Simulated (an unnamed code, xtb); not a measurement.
One start, two levels: C2B3, start arrangement: planar ring, atoms in the order B-B-C-C-B.

```xyz
5

B     -0.0710     0.9902    -0.9089
B     -1.2375     0.5265     0.0544
C     -0.6938    -0.6648     0.9426
C      0.8088    -0.9375     0.5281
B      1.1936     0.0854    -0.6161
```
Charge 0, spin multiplicity 2.

With GFN2-xTB as run in xtb 6.7.1 the first stationary point (minimum) lies 57.6 kcal/mol below the start; the network of the start is kept, and the end is three-dimensional, 5 bonds (3 B with 2 neighbours, 2 C with 2 neighbours); point group C2.

What does PBE0-D3(BJ)/def2-TZVP, unrestricted (unnamed code) give from the same start?

A different structure: the first stationary point (minimum) lies 98.6 kcal/mol below the start; the atoms rearrange to a network that is planar, 7 bonds (1 B with 2 neighbours, 1 B with 3 neighbours, 1 B with 4 neighbours, 1 C with 2 neighbours, 1 C with 3 neighbours); point group Cs.
Bonds (Å): B1–B2 1.549, B1–B5 1.611, B2–C3 1.485, B2–B5 1.752, C3–C4 1.305, C3–B5 1.588, C4–B5 1.559; angles (°): B2–B1–B5 67.3, B1–B2–C3 116.1, B1–B2–B5 58.0, C3–B2–B5 58.0, B2–C3–C4 133.8, B2–C3–B5 69.4, C4–C3–B5 64.4, C3–C4–B5 66.6, B1–B5–B2 54.7, B1–B5–C3 107.2, B1–B5–C4 156.2, B2–B5–C3 52.5, B2–B5–C4 101.5, C3–B5–C4 49.0. The multiplicity was held at 2; other spin states were not compared, and one may lie lower.
GFN2-xTB: The run left the plane of its flat start without a push: numerical noise or an electronic solution of lower symmetry broke it.
GFN2-xTB: This xTB method has no spin polarisation; the multiplicity only sets the occupations.
PBE0-D3(BJ): Another start of this set ends 3.49 kcal/mol lower at this level (planar, 7 bonds (1 B with 2 neighbours, 1 B with 3 neighbours, 1 B with 4 neighbours, 1 C with 2 neighbours, 1 C with 3 neighbours); Cs).
PBE0-D3(BJ): <S²> is 1.34 against 0.75 for a pure state, so the energy is that of a mixture of spin states. Bonds are judged by distance (1.2 times the sum of covalent radii, 1.32 for bridging hydrogen, 1.5 where pieces are held stiffly; atoms across a flat four-ring of two O, N, S or halogen bridges, and doubly bridged s-block atoms, are not joined).
